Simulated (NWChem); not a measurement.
System meant: C3H6Se; SMILES C1C[Se]C1

The following NWChem deck was run.

```
start job
memory heap 200 mb stack 900 mb global 1100 mb
geometry units angstroms noautoz
  C     -0.170187     1.731220     0.000000
  C      0.129658     0.783784     1.168303
  Se    -0.080553    -0.798094     0.000000
  C      0.129658     0.783784    -1.168303
  H      0.409058     2.669592     0.000000
  H     -1.238265     1.995839     0.000000
  H     -0.564137     0.818316     2.019200
  H      1.163972     0.846686     1.536127
  H      1.163972     0.846686    -1.536127
  H     -0.564137     0.818316    -2.019200
end
basis spherical
  * library def2-svp
end
dft
  xc xpbe96 cpbe96
  iterations 4
  mulliken
end
task dft energy
```

End of the output:

```
    Atom       Charge   Shell Charges
 -----------   ------   -------------------------------------------------------
    1 C    6     6.05   1.96  0.59  0.30  1.92  1.19  0.09
    2 C    6     6.11   1.96  0.62  0.33  1.87  1.27  0.07
    3 Se  34    33.87   2.00  2.00  1.96  1.09  0.64  5.99  5.80  2.07  2.18  7.82  2.05  0.27
    4 C    6     6.11   1.96  0.62  0.33  1.87  1.27  0.07
    5 H    1     0.98   0.64  0.27  0.07
    6 H    1     0.97   0.64  0.26  0.07
    7 H    1     0.98   0.64  0.27  0.07
    8 H    1     0.98   0.64  0.26  0.07
    9 H    1     0.98   0.64  0.26  0.07
   10 H    1     0.98   0.64  0.27  0.07

 center of mass
 --------------
 x =  -0.00965941 y =   0.26130561 z =   0.00000000

 moments of inertia (a.u.)
 ------------------
         567.230470203802          -0.000000000000           0.000000000000
          -0.000000000000         184.971585159452           0.000000000000
           0.000000000000           0.000000000000         425.572429920572

     Multipole analysis of the density
     ---------------------------------

     L   x y z        total         alpha         beta         nuclear
     -   - - -        -----         -----         ----         -------
     0   0 0 0     -0.000000    -29.000000    -29.000000     58.000000

     1   1 0 0      0.053718      0.026859      0.026859      0.000000
     1   0 1 0     -0.646981     -0.323490     -0.323490      0.000000
     1   0 0 1      0.000000      0.000000      0.000000      0.000000

     2   2 0 0    -28.690495    -24.262380    -24.262380     19.834266
     2   1 1 0     -0.179192     -0.510169     -0.510169      0.841146
     2   1 0 1     -0.000000     -0.000000     -0.000000      0.000000
     2   0 2 0    -28.035596   -122.788064   -122.788064    217.540532
     2   0 1 1     -0.000000     -0.000000     -0.000000     -0.000000
     2   0 0 2    -26.246256    -65.355108    -65.355108    104.463960

 ------------------------------------------------------------------------
 dft energy failed                                                                                  0
 ------------------------------------------------------------------------
 ------------------------------------------------------------------------
  current input line :
    23: task dft energy
 ------------------------------------------------------------------------
 ------------------------------------------------------------------------
 This type of error is most commonly associated with calculations not reaching convergence criteria
 ------------------------------------------------------------------------
 For more information see the NWChem manual at https://nwchemgit.github.io

0:dft energy failed:Received an Error in Communication
```

Question: What is wrong, and how is it mended?

Answer: Convergence was not reached. Cause: the SCF was allowed too few iterations. This input runs:
```
start job
memory heap 200 mb stack 900 mb global 1100 mb
geometry units angstroms noautoz
  C     -0.170187     1.731220     0.000000
  C      0.129658     0.783784     1.168303
  Se    -0.080553    -0.798094     0.000000
  C      0.129658     0.783784    -1.168303
  H      0.409058     2.669592     0.000000
  H     -1.238265     1.995839     0.000000
  H     -0.564137     0.818316     2.019200
  H      1.163972     0.846686     1.536127
  H      1.163972     0.846686    -1.536127
  H     -0.564137     0.818316    -2.019200
end
basis spherical
  * library def2-svp
end
dft
  xc xpbe96 cpbe96
  iterations 150
  mulliken
end
task dft energy
```
It converges to -2518.55195 Ha (PBE/def2-SVP).
